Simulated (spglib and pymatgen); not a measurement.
Space group P-6m2 (No. 187); a = b = 4.4130 Å, c = 3.5390 Å, α = β = 90.00°, γ = 120.00°

| atom | site | symmetry | x | y | z |
|---|---|---|---|---|---|
| Ho | 1e | -6m2 | 0.6667 | 0.3333 | 0.0000 |
| Al | 1b | -6m2 | 0.0000 | 0.0000 | 0.5000 |
| Ga | 1d | -6m2 | 0.3333 | 0.6667 | 0.5000 |

Problem. Do the factor-group analysis of the Γ-point phonons.

Solution. Point group -6m2, 3 atoms in the primitive cell, 9 modes. Γ = 3E' + 3A2''. Acoustic: E' + A2''. IR active: 2E' + 2A2''. Raman active: 2E'. Silent: none. (Labels as in phonopy's character tables, standard setting.)

Problem. Which tensor components does the point group allow?

Solution. 
| Item | Value |
|---|---|
| Point group | -6m2 |
| Centre of inversion | no |
| Chiral (Sohncke) group | no |
| Spontaneous polarisation | forbidden |
| Dielectric tensor | 2 independent; non-zero ε11, ε22, ε33 |
| Piezoelectric tensor | 1 independent; non-zero d16, d21, d22 |
| Elastic tensor | 5 independent; non-zero C11, C12, C13, C22, C23, C33, C44, C55, C66 |

(Cartesian frame: a along x, b in the xy plane; Voigt indices.)

The structure is the DFT-relaxed one (GGA, GGA+U or r2SCAN) of Materials Project entry mp-1223788. (spglib and pymatgen; tolerance 0.01 Å.)
